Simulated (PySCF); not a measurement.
Gas-phase reaction: 3 SiCl4 + 2 SiF2 + SiN → 4 SiCl3F + Si2N

Method: PySCF energies (xtb for GFN2) plus ideal-gas RRHO corrections (1 bar). † marks an energy on the PBE0/def2-TZVP geometry and frequencies; other levels use their own. Open shells (unrestricted): SiN (multiplicity 2), Si2N (multiplicity 2); the rest are closed-shell singlets. GFN2 has no spin-polarisation term. Spin-orbit splitting is ignored; it lowers the true energy and changes the entropy of Si2N. B3LYP is the form with VWN-RPA correlation.

```csv
level,"ΔH°(298 K), kJ"
B3LYP/def2-TZVP†,___
BLYP/def2-TZVP†,___
GFN2-xTB,-241
PBE0/def2-QZVP†,-444
PBE0/def2-SVP†,-449
PBE0/def2-TZVP,___
LDA/def2-TZVP†,-461
ωB97X-V/def2-TZVP†,___
```

Task: What belongs in the gaps?

Result: 
- B3LYP/def2-TZVP†, ΔH°(298 K), kJ: -419
- BLYP/def2-TZVP†, ΔH°(298 K), kJ: -381
- PBE0/def2-TZVP, ΔH°(298 K), kJ: -447
- ωB97X-V/def2-TZVP†, ΔH°(298 K), kJ: -435
